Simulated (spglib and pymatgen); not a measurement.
Space group Pnma (No. 62); a = 11.984 Å, b = 3.938 Å, c = 14.297 Å, α = β = γ = 90.00°

```
atom  site  symmetry       x       y       z
----  ----  --------  ------  ------  ------
Er      4c       .m.  0.0585  0.7500  0.1095
Er      4c       .m.  0.4151  0.2500  0.1002
Pb      4c       .m.  0.2236  0.7500  0.3360
S       4c       .m.  0.2042  0.2500  0.1690
S       4c       .m.  0.1257  0.2500  0.4721
S       4c       .m.  0.0197  0.2500  0.7124
S       4c       .m.  0.4110  0.2500  0.4242
```

All Er atoms are moved by 0.15 Å along [010], the rest is kept.

Problem. Give the symmetry of the changed crystal and its independent sites.

Solution. Orthorhombic, point group mm2 (order 4, from 8), Pearson symbol oP28. Sites in one of the equivalent settings:

Space group Pna2₁ (No. 33); a = 11.984 Å, b = 14.297 Å, c = 3.938 Å, α = β = γ = 90.00°

```csv
atom,site,symmetry,x,y,z
Er,4a,1,0.0585,0.1095,0.7119
Er,4a,1,0.4151,0.1002,0.2119
Pb,4a,1,0.2236,0.3360,0.7500
S,4a,1,0.2042,0.1690,0.2500
S,4a,1,0.1257,0.4721,0.2500
S,4a,1,0.0197,0.7124,0.2500
S,4a,1,0.4110,0.4242,0.2500
```

Structure: Materials Project mp-1193142, relaxed with DFT. Analysis: spglib and pymatgen, 0.01 Å.
